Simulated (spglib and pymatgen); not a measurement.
## CeRh₂: a form to analyse

```
CeRh2
1.0
    0.00000     3.78446     3.78446
    3.78446     0.00000     3.78446
    3.78446     3.78446     0.00000
Ce Rh
2 4
Direct
  0.75000   0.75000   0.75000
  0.50000   0.50000   0.50000
  0.12500   0.12500   0.62500
  0.12500   0.62500   0.12500
  0.12500   0.12500   0.12500
  0.62500   0.12500   0.12500
```

Problem. Compute the reciprocal basis b1, b2, b3 (a_i·b_j = 2π δ_ij).

Solution. rows in 1/Å:
```
-0.8301   0.8301   0.8301
 0.8301  -0.8301   0.8301
 0.8301   0.8301  -0.8301
```

Zone volume 2.288 Å⁻³.

Problem. How many irreducible k-points remain of a Γ-centred 8×8×8 mesh, with time reversal?

Solution. 29 of 512.

Problem. Give a standard band path and its points in this reciprocal basis.

Solution. This is not unique; one that fits is the path of Hinuma et al. (seekpath, lattice type cF2): Γ–X, X–U, K–Γ, Γ–L, L–W, W–X.

| point | k1 | k2 | k3 |
|---|---|---|---|
| Γ | 0.0000 | 0.0000 | 0.0000 |
| X | 0.5000 | 0.0000 | 0.5000 |
| U | 0.6250 | 0.2500 | 0.6250 |
| K | 0.3750 | 0.3750 | 0.7500 |
| L | 0.5000 | 0.5000 | 0.5000 |
| W | 0.5000 | 0.2500 | 0.7500 |

Structure: Materials Project mp-951, relaxed with DFT. Analysis: spglib and pymatgen, 0.01 Å.
